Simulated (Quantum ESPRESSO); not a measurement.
Field gradients of Ca₄Se₃S from the PAW reconstruction of the field gradient on a scalar-relativistic PBE ground state (a modified build of Quantum ESPRESSO, JTH datasets). The input of pw.x:

```
&CONTROL
  calculation = 'scf'
  prefix = 'x'
  pseudo_dir = './pseudo'
  outdir = './out'
  tprnfor = .true.
/
&SYSTEM
  ibrav = 0
  nat = 8
  ntyp = 3
  ecutwfc = 40
  ecutrho = 160
  occupations = 'fixed'
  nbnd = 36
/
&ELECTRONS
  conv_thr = 1e-11
/
ATOMIC_SPECIES
Ca 40.078 Ca.GGA_PBE-JTH.UPF
S 32.060 S.GGA_PBE-JTH.UPF
Se 78.971 Se.GGA_PBE-JTH.UPF
CELL_PARAMETERS angstrom
    5.896429022000     0.000000000000     0.000000000000
    0.000000000000     5.896429022000     0.000000000000
    0.000000000000     0.000000000000     5.896429022000
ATOMIC_POSITIONS crystal
Ca     0.000000000000     0.000000000000     0.000000000000
S      0.500000000000     0.000000000000     0.000000000000
Ca     0.000000000000     0.500000000000     0.500000000000
Se     0.500000000000     0.500000000000     0.500000000000
Ca     0.500000000000     0.000000000000     0.500000000000
Se     0.000000000000     0.000000000000     0.500000000000
Ca     0.500000000000     0.500000000000     0.000000000000
Se     0.000000000000     0.500000000000     0.000000000000
K_POINTS automatic
4 4 4 0 0 0
```
The cell was made here from a computed Materials Project entry: one of 4 Se replaced by S, cell and atoms relaxed (PBE without dispersion, pw.x of Quantum ESPRESSO, symmetry kept). The parent is CaSe in Fm-3m; whether this form has been observed was not checked. The swapped cell is a model, not a known phase. Stability against distortions was not tested.

Vzz is the sum of three terms, each taken along its main axis: the smooth valence density, the ions (nucleus and frozen core) with the augmentation charges of all other spheres, and the all-electron minus smooth density in the atom's own sphere. The split hangs on the datasets.  Cores are frozen. Ca had no test against all-electron runs.

```
site                 smooth valence density  ions and other spheres  own sphere  Vzz (a.u.)
-------------------  ----------------------  ----------------------  ----------  ----------
Ca1 (atoms 1, 5, 7)                  -0.007                   0.005         [?]         [?]
```

Problem. What belongs in the gaps?

Solution. 
- Ca1 (atoms 1, 5, 7), own sphere: 0.037
- Ca1 (atoms 1, 5, 7), Vzz (a.u.): 0.035
